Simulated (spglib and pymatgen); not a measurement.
```yaml
crystal:
  lattice:
    - [4.61700, 0.00000, 0.00000]
    - [0.00000, 4.61700, 0.00000]
    - [0.00000, 0.00000, 11.10609]
  atoms:
    - { symbol: Li, position: [0.00000, 0.50000, 0.37695] }
    - { symbol: Li, position: [0.50000, 0.00000, 0.62305] }
    - { symbol: Li, position: [0.00000, 0.00000, 0.00000] }
    - { symbol: Li, position: [0.50000, 0.50000, 0.00000] }
    - { symbol: Pr, position: [0.00000, 0.50000, 0.73259] }
    - { symbol: Pr, position: [0.50000, 0.00000, 0.26741] }
    - { symbol: Sb, position: [0.50000, 0.00000, 0.85318] }
    - { symbol: Sb, position: [0.00000, 0.50000, 0.14682] }
    - { symbol: Sb, position: [0.00000, 0.00000, 0.50000] }
    - { symbol: Sb, position: [0.50000, 0.50000, 0.50000] }
```

Task: Compute the reciprocal basis b1, b2, b3 (a_i·b_j = 2π δ_ij).

Result: rows in 1/Å:
```
1.3609  0.0000  0.0000
0.0000  1.3609  0.0000
0.0000  0.0000  0.5657
```

Zone volume 1.048 Å⁻³.

Task: Reduce the Γ-centred 8×8×4 Monkhorst–Pack mesh by symmetry and time reversal: how many points are left?

Result: 45 of 256.

Coordinates from mp-22446 of the Materials Project (computed, not measured). Worked out with spglib and pymatgen to 0.01 Å.
